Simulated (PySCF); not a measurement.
Gas-phase reaction: 2 TaOF3 + 3 Cl2 = 2 TaOCl3 + 6 F

Computed with PySCF (xtb for GFN2) and rigid-rotor harmonic-oscillator thermochemistry at 1 bar. † marks an energy on the PBE0/def2-TZVP geometry and frequencies; other levels use their own. MP2 freezes the core. Open shells (unrestricted): F (multiplicity 2, electronic degeneracy 6); the rest are closed-shell singlets. GFN2 has no spin-polarisation term. Spin-orbit splitting is ignored; it lowers the true energy and changes the entropy of F. B3LYP is the form with VWN-RPA correlation. Ta: scalar-relativistic def2 core potential, no spin-orbit coupling. TaOF3: computed as isolated molecules; such fragments, hydroxides, amides, oligomers or adducts are transient or little studied in the gas. MP2 isn't extrapolated to the basis-set limit; its ΔH°(298 K) is 1493.8 kJ in def2-SVP and 1632.9 kJ in def2-TZVPP. The harmonic model lacks anharmonicity and excited electronic states, which grow with temperature; levels with a mode under 35 cm⁻¹ are left out. Soft modes under 120 cm⁻¹ make the harmonic entropy rough for TaOCl3.

| level | ΔE electronic, kJ | ΔH°(298 K), kJ | ΔS°(298 K), J/K | ΔG°(1200 K), kJ |
|---|---|---|---|---|
| B3LYP/def2-TZVP† | 1633 | 1625 | 364 | 1165 |
| GFN2-xTB | 1544 | 1542 | 356 | 1099 |
| HF/def2-TZVP† | 807 | 799 | 364 | 339 |
| MP2/def2-SVP† | 1503 | 1494 | 364 | 1035 |
| PBE0/def2-QZVP† | 1614 | 1606 | 364 | 1146 |
| r2SCAN/def2-TZVP† | 1614 | 1605 | 364 | 1146 |
| LDA/def2-TZVP† | 2128 | 2120 | 364 | 1660 |
| ωB97X-V/def2-TZVP† | 1629 | 1620 | 364 | 1161 |
ΔH° is lowest at HF/def2-TZVP† and highest at LDA/def2-TZVP†. No reference value is set beside these.
